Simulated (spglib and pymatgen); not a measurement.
## TaNiGe in Pnma

Space group Pnma (No. 62); a = 6.2609 Å, b = 3.7518 Å, c = 7.1515 Å, α = β = γ = 90.00°

```json
[
 {"atom": "Ta", "site": "4c", "symmetry": ".m.", "x": "0.0144", "y": "0.2500", "z": "0.1769"},
 {"atom": "Ni", "site": "4c", "symmetry": ".m.", "x": "0.1636", "y": "0.2500", "z": "0.5741"},
 {"atom": "Ge", "site": "4c", "symmetry": ".m.", "x": "0.2145", "y": "0.7500", "z": "0.3870"}
]
```

### Question
Do the factor-group analysis of the Γ-point phonons.

### Answer
Point group mmm, 12 atoms in the primitive cell, 36 modes. Γ = 6Ag + 3B1g + 6B2g + 3B3g + 3Au + 6B1u + 3B2u + 6B3u. Acoustic: B1u + B2u + B3u. IR active: 5B1u + 2B2u + 5B3u. Raman active: 6Ag + 3B1g + 6B2g + 3B3g. Silent: 3Au. (Labels as in phonopy's character tables, standard setting.)

The structure is the DFT-relaxed one (GGA, GGA+U or r2SCAN) of Materials Project entry mp-22636. Worked out with spglib and pymatgen to 0.01 Å.
